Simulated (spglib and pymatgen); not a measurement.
Simulated powder pattern, Fe Kα, λ = 1.93735 Å (kinematic, ideal powder, no thermal factors, no anomalous dispersion; the 14 strongest lines at most, above 1 %, up to 2θ = 90°):

```tsv
2θ (°)	I/Imax (%)
22.39	73
45.56	53
45.70	16
48.38	100
61.37	55
64.03	34
66.19	15
66.51	5.1
79.67	20
79.77	11
86.50	34
```

### Question
Which structure gives this pattern?
A) Ca3SbP, Pm-3m (No. 221), a = b = c = 5.3824 Å, α = β = γ = 90.00°
B) Ca(CdP)2, P-3m1 (No. 164), a = b = 4.2923 Å, c = 7.0555 Å, α = β = 90.00°, γ = 120.00°
C) Ca(ZnP)2, P-3m1 (No. 164), a = b = 4.0154 Å, c = 6.8129 Å, α = β = 90.00°, γ = 120.00°
D) Ca(FeP)2, I4/mmm (No. 139), a = b = 3.7963 Å, c = 9.9780 Å, α = β = γ = 90.00°

### Answer
D, Ca(FeP)2, I4/mmm (No. 139), a = b = 3.7963 Å, c = 9.9780 Å, α = β = γ = 90.00°

Other candidates: Ca(CdP)2, DFT-relaxed, Materials Project mp-9570; Ca3SbP, DFT-relaxed, Materials Project mp-1013550; Ca(ZnP)2, DFT-relaxed, Materials Project mp-9569.

Coordinates from mp-5597 of the Materials Project (computed, not measured). (spglib and pymatgen; tolerance 0.01 Å.)
